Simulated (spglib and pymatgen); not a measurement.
## Pb3O4 structure problem

```
CELL_PARAMETERS angstrom
      6.89814     0.00000     0.00000
      0.00000     9.95399     0.00000
      0.00000     0.00000     3.45373
ATOMIC_POSITIONS crystal
  Pb 0.00018 0.81065 0.00000
  Pb 0.99982 0.18935 0.00000
  Pb 0.50018 0.68935 0.00000
  Pb 0.49982 0.31065 0.00000
  Pb 0.00000 0.50000 0.50000
  Pb 0.50000 0.00000 0.50000
  O  0.84087 0.59090 0.00000
  O  0.15913 0.40910 0.00000
  O  0.34087 0.90910 0.00000
  O  0.65913 0.09090 0.00000
  O  0.85149 0.30821 0.50000
  O  0.14851 0.69179 0.50000
  O  0.35149 0.19179 0.50000
  O  0.64851 0.80821 0.50000
```

Question: Give it as an XYZ file.

Answer: 
```xyz
14
Lattice="6.8981 0.0000 0.0000 0.0000 9.9540 0.0000 0.0000 0.0000 3.4537" Properties=species:S:1:pos:R:3 pbc="T T T"
Pb     0.0012     8.0692     0.0000
Pb     6.8969     1.8848     0.0000
Pb     3.4503     6.8618     0.0000
Pb     3.4478     3.0922     0.0000
Pb     0.0000     4.9770     1.7269
Pb     3.4491     0.0000     1.7269
O      5.8004     5.8818     0.0000
O      1.0977     4.0722     0.0000
O      2.3514     9.0492     0.0000
O      4.5468     0.9048     0.0000
O      5.8737     3.0679     1.7269
O      1.0244     6.8861     1.7269
O      2.4246     1.9091     1.7269
O      4.4735     8.0449     1.7269
```

Coordinates from mp-636813 of the Materials Project (computed, not measured). Analysis: spglib and pymatgen, 0.01 Å.
